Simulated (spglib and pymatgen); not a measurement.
Space group P4/n, origin choice 1 (No. 85); a = 10.5849 Å, b = 10.5849 Å, c = 9.4448 Å, α = 90.00°, β = 90.00°, γ = 90.00°

```
atom  site  symmetry       x       y       z
----  ----  --------  ------  ------  ------
La      2c       4..  0.5000  0.0000  0.3226
La      8g         1  0.2034  0.1038  0.6591
La      8g         1  0.0794  0.2738  0.0016
Sb      2c       4..  0.0000  0.5000  0.3078
Sb      8g         1  0.1955  0.0979  0.3018
C       2c       4..  0.5000  0.0000  0.0733
O       8g         1  0.2759  0.3791  0.0968
```

**Question.** Generate every atomic position in the conventional cell.

**Answer.** 38 atoms, in fractional coordinates:

```
atom       x       y       z
----  ------  ------  ------
La    0.0000  0.5000  0.6774
La    0.5000  0.0000  0.3226
La    0.1038  0.7966  0.3409
La    0.2034  0.1038  0.6591
La    0.2966  0.3962  0.3409
La    0.3962  0.7034  0.6591
La    0.6038  0.2966  0.6591
La    0.7034  0.6038  0.3409
La    0.7966  0.8962  0.6591
La    0.8962  0.2034  0.3409
La    0.0794  0.2738  0.0016
La    0.2262  0.5794  0.0016
La    0.2738  0.9206  0.9984
La    0.4206  0.2262  0.9984
La    0.5794  0.7738  0.9984
La    0.7262  0.0794  0.9984
La    0.7738  0.4206  0.0016
La    0.9206  0.7262  0.0016
Sb    0.0000  0.5000  0.3078
Sb    0.5000  0.0000  0.6922
Sb    0.0979  0.8045  0.6982
Sb    0.1955  0.0979  0.3018
Sb    0.3045  0.4021  0.6982
Sb    0.4021  0.6955  0.3018
Sb    0.5979  0.3045  0.3018
Sb    0.6955  0.5979  0.6982
Sb    0.8045  0.9021  0.3018
Sb    0.9021  0.1955  0.6982
C     0.0000  0.5000  0.9267
C     0.5000  0.0000  0.0733
O     0.1209  0.7759  0.0968
O     0.2241  0.1209  0.9032
O     0.2759  0.3791  0.0968
O     0.3791  0.7241  0.9032
O     0.6209  0.2759  0.9032
O     0.7241  0.6209  0.0968
O     0.7759  0.8791  0.9032
O     0.8791  0.2241  0.0968
```

Coordinates from mp-1196632 of the Materials Project (computed, not measured). (spglib and pymatgen; tolerance 0.01 Å.)
